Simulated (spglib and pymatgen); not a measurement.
Y₂(Ga₃Ir)₃ structure problem

Space group Cmcm (No. 63); a = 12.983 Å, b = 7.525 Å, c = 9.473 Å, α = β = γ = 90.00°

```csv
atom,site,symmetry,x,y,z
Y,8g,..m,0.3357,0.3334,0.2500
Ga,4c,m2m,0.0000,0.1302,0.2500
Ga,16h,1,0.1667,0.1678,0.0786
Ga,8f,m..,0.0000,0.6661,0.0662
Ga,8g,..m,0.1030,0.4411,0.2500
Ir,8e,2..,0.3287,0.0000,0.0000
Ir,4a,2/m..,0.0000,0.0000,0.0000
```

Primitive lattice vectors (Å):
```
 6.4917  -3.7627   0.0000
 6.4917   3.7627   0.0000
 0.0000   0.0000   9.4730
```

### Question
Give the reciprocal lattice vectors (with 2π) and the volume of the Brillouin zone.

### Answer
rows in 1/Å:
```
 0.4839  -0.8349   0.0000
 0.4839   0.8349   0.0000
 0.0000   0.0000   0.6633
```

Zone volume 0.5360 Å⁻³.

### Question
How many irreducible k-points remain of a Γ-centred 8×8×6 mesh, with time reversal?

### Answer
84 of 384.

The structure is the DFT-relaxed one (GGA, GGA+U or r2SCAN) of Materials Project entry mp-1207736. Worked out with spglib and pymatgen to 0.01 Å.
